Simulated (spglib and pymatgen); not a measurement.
# K2NbAgS4: one structure

Space group Fddd, origin choice 1 (No. 70); a = 5.9646 Å, b = 13.5217 Å, c = 23.1068 Å, α = 90.00°, β = 90.00°, γ = 90.00°

| atom | site | symmetry | x | y | z |
|---|---|---|---|---|---|
| K | 16g | ..2 | 0.0000 | 0.0000 | 0.1804 |
| Nb | 8a | 222 | 0.0000 | 0.0000 | 0.0000 |
| Ag | 8b | 222 | 0.5000 | 0.5000 | 0.5000 |
| S | 32h | 1 | 0.0355 | 0.1478 | 0.3078 |

Question: Which reflections appear in the electron diffraction pattern down [210]?

Answer: one of each Friedel pair, out to 0.52 1/Å (kinematic intensities, thin crystal, no double diffraction; above 0.5 % of the strongest):

```json
[
 {"hkl": "004", "g (1/Å)": "0.173", "d (Å)": "5.777", "I (%)": "100"},
 {"hkl": "008", "g (1/Å)": "0.346", "d (Å)": "2.888", "I (%)": "24"},
 {"hkl": "2 -4 2", "g (1/Å)": "0.455", "d (Å)": "2.196", "I (%)": "53"},
 {"hkl": "2 -4 -2", "g (1/Å)": "0.455", "d (Å)": "2.196", "I (%)": "53"},
 {"hkl": "2 -4 4", "g (1/Å)": "0.479", "d (Å)": "2.086", "I (%)": "2.0"},
 {"hkl": "2 -4 -4", "g (1/Å)": "0.479", "d (Å)": "2.086", "I (%)": "2.0"},
 {"hkl": "2 -4 6", "g (1/Å)": "0.517", "d (Å)": "1.934", "I (%)": "31"},
 {"hkl": "2 -4 -6", "g (1/Å)": "0.517", "d (Å)": "1.934", "I (%)": "31"},
 {"hkl": "0 0 12", "g (1/Å)": "0.519", "d (Å)": "1.926", "I (%)": "24"}
]
```

Structure: Materials Project mp-15214, relaxed with DFT. By spglib and pymatgen, symprec 0.01 Å.
